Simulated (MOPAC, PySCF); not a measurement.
CCl2F2, SMILES `FC(F)(Cl)Cl`, neutral singlet in the gas phase. 

Cartesian coordinates (Å):
```xyz
5

F     -0.0326    -0.8955    -1.0460
C     -0.0023    -0.0840     0.0026
F     -0.0142    -0.8307     1.0986
Cl    -1.4278     0.9448    -0.0163
Cl     1.4769     0.8654    -0.0388
```
Charge 0, spin multiplicity 1.

All levels are single points at this geometry (PBE0-D3(BJ)/def2-TZVP); Pople sets use spherical d functions. Orbital energies aren't observables, and empty levels follow the basis.

B3LYP/6-311+G** in PySCF gives dipole (D) = 0.53.

Estimate the dipole (D) from each of these levels: PBE0-D3(BJ)/def2-TZVP in PySCF; B3LYP/3-21G in PySCF; B3LYP/6-31G* in PySCF; B3LYP/LANL2DZ in PySCF; BP86/6-31G* in PySCF; SVWN5/6-31G* in PySCF; HF/3-21G in PySCF; HF/6-31G* in PySCF; HF/STO-3G in PySCF; AM1 in MOPAC; PM3 in MOPAC; PM7 in MOPAC.


```json
[
 {"level": "PBE0-D3(BJ)/def2-TZVP in PySCF", "dipole (D)": "0.40"},
 {"level": "B3LYP/3-21G in PySCF", "dipole (D)": "0.00"},
 {"level": "B3LYP/6-31G* in PySCF", "dipole (D)": "0.14"},
 {"level": "B3LYP/LANL2DZ in PySCF", "dipole (D)": "0.60"},
 {"level": "BP86/6-31G* in PySCF", "dipole (D)": "0.01"},
 {"level": "SVWN5/6-31G* in PySCF", "dipole (D)": "0.02"},
 {"level": "HF/3-21G in PySCF", "dipole (D)": "0.50"},
 {"level": "HF/6-31G* in PySCF", "dipole (D)": "0.46"},
 {"level": "HF/STO-3G in PySCF", "dipole (D)": "0.99"},
 {"level": "AM1 in MOPAC", "dipole (D)": "0.24"},
 {"level": "PM3 in MOPAC", "dipole (D)": "0.75"},
 {"level": "PM7 in MOPAC", "dipole (D)": "0.15"}
]
```
